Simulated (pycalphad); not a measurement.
All values are pycalphad results on the COST 507 light-alloy database (1999) (1 atm), not direct measurements. These are 1990s assessments: newer ones move some temperatures and phases. Amounts are mole fractions of atoms. Diffusion is slow at the low end, where real alloys seldom reach equilibrium.

**Question.** Give the equilibrium state of Mn-96Fe (at.%) at 627 °C.

**Answer.** BCC_A2, fraction 0.893, with 96.9 Fe at.%; FCC_A1, fraction 0.107, with 88.3 Fe at.%.

**Question.** Give the equilibrium state of Mn-96Fe (at.%) at 227 °C.

**Answer.** BCC_A2, fraction 0.984, with 97.0 Fe at.%; CBCC_A12, fraction 0.016, with 32.7 Fe at.%.

FCC_A1 is fcc; BCC_A2 is bcc; CBCC_A12 is α-Mn.
